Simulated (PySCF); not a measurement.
Gas-phase reaction: SiF4 + Cl ⇌ SiF3 + ClF

Method: PySCF energies (xtb for GFN2) plus ideal-gas RRHO corrections (1 bar). 'Table' is the NASA 1993 thermochemical table (part measured, part estimated). After a fit of one offset per element over all species, the range-separated, M06-2X, PBE0/def2-QZVP and CCSD(T)/def2-TZVPP enthalpies, where run, lie to one side of the table for SiF3 (+99 kJ/mol): a fault of the table's entry, another state or a shared error of the levels is possible; this was not checked at source. 6-31G* has spherical d functions here. Open shells (unrestricted): Cl (multiplicity 2, electronic degeneracy 6), SiF3 (multiplicity 2); the rest are closed-shell singlets. GFN2 has no spin-polarisation term. Spin-orbit splitting is ignored; it lowers the true energy and changes the entropy of Cl. B3LYP is the form with VWN-RPA correlation. For this reaction the table lies outside the span of B3LYP, CCSD(T), M06-2X, MP2, PBE0, r2SCAN, ωB97M-V, ωB97X-V in their largest bases here; which side is off was not settled. The harmonic model lacks anharmonicity and excited electronic states, which grow with temperature; levels with a mode under 35 cm⁻¹ are left out. The table's entry may be an old estimate for SiF3, ClF (not checked at source).

ΔH° and ΔS° at 298 K: table 358 kJ, 52 J/K; B3LYP/6-31G* 426 kJ, 49 J/K; GFN2-xTB 343 kJ, 43 J/K; HF/6-31G* 511 kJ, 49 J/K.

Q: With the heat capacities included, give log10 K at 800, 1200, 1400, 1600, 2000 K for each.

A: 
| T (K) | table | B3LYP/6-31G* | GFN2-xTB | HF/6-31G* |
|---|---|---|---|---|
| 800 | -20.7 | -25.3 | -20.2 | -30.9 |
| 1200 | -13.1 | -16.1 | -12.8 | -19.9 |
| 1400 | -10.9 | -13.5 | -10.7 | -16.7 |
| 1600 | -9.2 | -11.6 | -9.2 | -14.4 |
| 2000 | -7.0 | -8.8 | -7.0 | -11.1 |
Ten kJ in ΔG° is worth 0.65 decades in K at 800 K and 0.26 at 2000 K. Holding ΔH° and ΔS° at their 298 K values would give -6.6 (table), -8.5 (B3LYP/6-31G*), -6.7 (GFN2-xTB) at 2000 K.
